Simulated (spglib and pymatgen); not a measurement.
# Na in I-43d

Space group I-43d (No. 220); a = 8.4660 Å, b = 8.4660 Å, c = 8.4660 Å, α = 90.00°, β = 90.00°, γ = 90.00°

| atom | site | symmetry | x | y | z |
|---|---|---|---|---|---|
| Na | 16c | .3. | 0.0243 | 0.0243 | 0.0243 |

**Question.** How many optical modes are there at Γ, of which symmetry, and which show in IR and Raman spectra?

**Answer.** Point group -43m, 8 atoms in the primitive cell, 24 modes. Γ = A1 + A2 + 2E + 3T1 + 3T2. Acoustic: T2. IR active: 2T2. Raman active: A1 + 2E + 2T2. Silent: A2 + 3T1. (Labels as in phonopy's character tables, standard setting.)

The structure is the DFT-relaxed one (GGA, GGA+U or r2SCAN) of Materials Project entry mp-567772. (spglib and pymatgen; tolerance 0.01 Å.)
